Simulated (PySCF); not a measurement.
Gas-phase reaction: TiCl4.H2O + 3 TiOCl2 + 3 Cl2 = 2 HO2 + 4 TiCl4

Method: PySCF energies plus ideal-gas RRHO corrections (1 bar). S°(298 K) at PBE0/def2-TZVP differs from the NASA 1993 table for TiOCl2 (+10 J/mol/K); whether the harmonic model or the table's entry is off was not settled. † marks an energy on the PBE0/def2-TZVP geometry and frequencies; other levels use their own. MP2 freezes the core. Open shells (unrestricted): HO2 (multiplicity 2); the rest are closed-shell singlets. B3LYP is the form with VWN-RPA correlation. Adducts (TiCl4.H2O) have no counterpoise correction, and HF, PBE, BLYP, B3LYP and PBE0 lack dispersion. TiCl4.H2O: computed as isolated molecules; such fragments, hydroxides, amides, oligomers or adducts are transient or little studied in the gas. MP2 isn't extrapolated to the basis-set limit; its ΔH°(298 K) is -61.2 kJ in def2-SVP and -40.0 kJ in def2-TZVPP. The harmonic model lacks anharmonicity and excited electronic states, which grow with temperature; levels with a mode under 35 cm⁻¹ are left out. Soft modes under 120 cm⁻¹ make the harmonic entropy rough for TiCl4.H2O, TiOCl2, TiCl4. Warning, point group unlike the PBE0 one: TiOCl2 (PBE/def2-SVP).

ΔH° and ΔS° at 298 K: B3LYP/def2-TZVP† -279 kJ, -218 J/K; BLYP/def2-TZVP† -272 kJ, -218 J/K; HF/def2-TZVP† -420 kJ, -218 J/K; MP2/def2-SVP† -61 kJ, -218 J/K; PBE/def2-SVP -331 kJ, -217 J/K.

Task: With the heat capacities included, give log10 K (1 bar) at 600, 1000, 1400, 1600, 2500 K from B3LYP/def2-TZVP†, BLYP/def2-TZVP†, HF/def2-TZVP†, MP2/def2-SVP†, PBE/def2-SVP.

Result: 
| T (K) | B3LYP/def2-TZVP† | BLYP/def2-TZVP† | HF/def2-TZVP† | MP2/def2-SVP† | PBE/def2-SVP |
|---|---|---|---|---|---|
| 600 | 13.0 | 12.3 | 25.2 | -6.0 | 17.5 |
| 1000 | 3.3 | 2.9 | 10.6 | -8.1 | 6.0 |
| 1400 | -0.9 | -1.1 | 4.4 | -9.0 | 1.1 |
| 1600 | -2.1 | -2.4 | 2.5 | -9.3 | -0.4 |
| 2500 | -5.4 | -5.5 | -2.4 | -9.9 | -4.2 |
